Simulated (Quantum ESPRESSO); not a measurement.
```
SnTl2F6
1.0
    6.00642     0.00000     0.00000
   -3.00321     5.20171     0.00000
    0.00000     0.00000     4.80758
Tl Sn F
2 1 6
Direct
  0.66667   0.33333   0.30552
  0.33333   0.66667   0.69448
  0.00000   0.00000   0.00000
  0.84110   0.15890   0.77118
  0.15890   0.84110   0.22882
  0.84110   0.68220   0.77118
  0.15890   0.31780   0.22882
  0.31780   0.15890   0.77118
  0.68220   0.84110   0.22882
```
The cell was made here from a computed Materials Project entry: Tl1 and its equivalents moved by 0.04 Å along (0.00, 0.00, -1.00), space group kept. The parent is Tl2SnF6 in P-3m1; whether this form has been observed was not checked. Stability against distortions was not tested.

A lattice sum over point charges, one formal value an element (Tl +1, Sn +4, F -1), with no Sternheimer factor, costs far less than a self-consistent run. Taken along the main axis of each site's self-consistent tensor, it gives:

| site | V along that axis, point charges (a.u.) |
|---|---|
| Tl (atoms 1, 2) | -0.007 |
| Sn (atom 3) | 0.004 |
| F (atoms 4, 5, 6, 7, 8, 9) | 0.130 |

Q: How do the values of PBE PAW (JTH datasets; density from pw.x of a modified build of Quantum ESPRESSO, gradients reconstructed from it by a script) compare?

A: 
| site | Vzz, PAW (a.u.) | PAW over point charges |
|---|---|---|
| Tl | 0.082 | -11 |
| Sn | 0.253 | 66 |
| F | 1.183 | 9.1 |
Along that axis the sign differs on Tl.  Cores are frozen. Against all-electron runs on small test molecules, this scheme's |Vzz| missed by −6 to +4 % (−29 % in KF) on F. Tl, Sn had no test against all-electron runs. Spin–orbit coupling is left out, a limit on Tl, Sn.
